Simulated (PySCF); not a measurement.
Gas-phase reaction: ethylsilane + C₄H₂ ⇌ SiH₄ + 3 C₂H₂ (acetylene)

Method: PySCF energies (xtb for GFN2) plus ideal-gas RRHO corrections (1 bar). † marks an energy on the PBE0/def2-TZVP geometry and frequencies; other levels use their own. All species are closed-shell singlets. The harmonic model lacks anharmonicity and excited electronic states, which grow with temperature; levels with a mode under 35 cm⁻¹ are left out. Internal rotation in ethylsilane is treated as a harmonic vibration of one conformer, which makes the entropy rough.

ΔH° and ΔS° at 298 K: GFN2-xTB 298 kJ, 257 J/K; M06-2X/def2-TZVP† 307 kJ, 261 J/K; PBE0/def2-SVP† 376 kJ, 261 J/K; PBE0/def2-TZVP 347 kJ, 261 J/K.

Problem. With the heat capacities included, give log10 K (1 bar) at 600, 1000, 1200, 1600, 2500 K from GFN2-xTB, M06-2X/def2-TZVP†, PBE0/def2-SVP†, PBE0/def2-TZVP.

Solution. 
```
T (K)  GFN2-xTB  M06-2X/def2-TZVP†  PBE0/def2-SVP†  PBE0/def2-TZVP
-----  --------  -----------------  --------------  --------------
600       -12.4              -13.0           -19.0           -16.5
1000       -2.0               -2.3            -5.9            -4.4
1200        0.6                0.4            -2.6            -1.4
1600        3.8                3.6             1.4             2.3
2500        7.0                7.0             5.5             6.1
```
